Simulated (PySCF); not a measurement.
Gas-phase reaction: SnH2F2 + SnCl2 + 4 HF → 2 SnH3Cl + 3 F2

Energies from PySCF, thermal terms from the rigid-rotor harmonic-oscillator model, ideal gas at 1 bar. † marks an energy on the PBE0/def2-TZVP geometry and frequencies. CCSD(T) freezes the core. All species are closed-shell singlets. Sn: scalar-relativistic def2 core potential, no spin-orbit coupling. SnH2F2, SnH3Cl: computed as isolated molecules; such fragments, hydroxides, amides, oligomers or adducts are transient or little studied in the gas. CCSD(T) isn't extrapolated to the basis-set limit.

| level | ΔH°(298 K), kJ |
|---|---|
| CCSD(T)/def2-TZVPP† | 1718 |
| HF/def2-TZVP† | … |
| PBE0/def2-SVP† | … |
| r2SCAN/def2-TZVP† | 1683 |
| ωB97X-V/def2-TZVP† | 1669 |

### Question
Some entries are withheld; supply them.

### Answer

- HF/def2-TZVP†, ΔH°(298 K), kJ: 1822
- PBE0/def2-SVP†, ΔH°(298 K), kJ: 1601
